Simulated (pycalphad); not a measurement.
CALPHAD calculation (pycalphad, COST 507 light-alloy database (1999)), 1 atm. The data set is of 1999 and partly superseded. Amounts are mole fractions of atoms.

Q: Give the equilibrium state of W-4.131Ti (wt.%) at 3450 K.

A: liquid, fraction 0.678, with 5.7 Ti wt.%; bcc, fraction 0.322, with 1.2 Ti wt.%.
